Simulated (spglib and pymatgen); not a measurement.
An unreduced description of a crystal follows.

```
CELL_PARAMETERS angstrom
     -8.90611     8.98711    -5.05430
      2.43679     5.27244     5.15414
     -8.36652     7.19482    -9.48807
ATOMIC_POSITIONS crystal
  Ag 0.36555 0.21561 0.39276
  Ag 0.44895 0.60221 0.36326
  Ag 0.35075 0.66111 0.25466
  Ag 0.74515 0.03671 0.35706
  Ag 0.42645 0.39511 0.95006
  Au 0.66005 0.50931 0.58206
  Au 0.42125 0.48081 0.56136
  Au 0.93265 0.51091 0.56876
  S  0.63765 0.21961 0.99796
  S  0.09185 0.16801 0.02706
  S  0.22375 0.80921 0.14476
  S  0.75845 0.76791 0.08426
```

Task: What is the symmetry of this crystal? Give space group, standard cell and sites.

Result: Triclinic, point group 1, Pearson symbol aP12; the primitive cell holds 12 atoms. Sites, in one of the equivalent choices of origin:

Space group P1 (No. 1); a = 4.6356 Å, b = 4.8127 Å, c = 13.6247 Å, α = 91.31°, β = 91.02°, γ = 110.53°

```tsv
atom	site	symmetry	x	y	z
Ag	1a	1	0.0786	0.6904	0.2432
Ag	1a	1	0.7030	0.9636	0.7400
Ag	1a	1	0.5241	0.1068	0.3961
Ag	1a	1	0.3446	0.7290	0.0143
Ag	1a	1	0.1375	0.5229	0.4500
S	1a	1	0.9305	0.9484	0.0063
S	1a	1	0.9718	0.9676	0.4805
S	1a	1	0.5201	0.5056	0.2734
S	1a	1	0.5717	0.4249	0.7567
Au	1a	1	0.2288	0.2261	0.1392
Au	1a	1	0.2589	0.2034	0.6204
Au	1a	1	0.2304	0.2112	0.8799
```

The structure is the DFT-relaxed one (GGA, GGA+U or r2SCAN) of Materials Project entry mp-1247859. (spglib and pymatgen; tolerance 0.01 Å.)
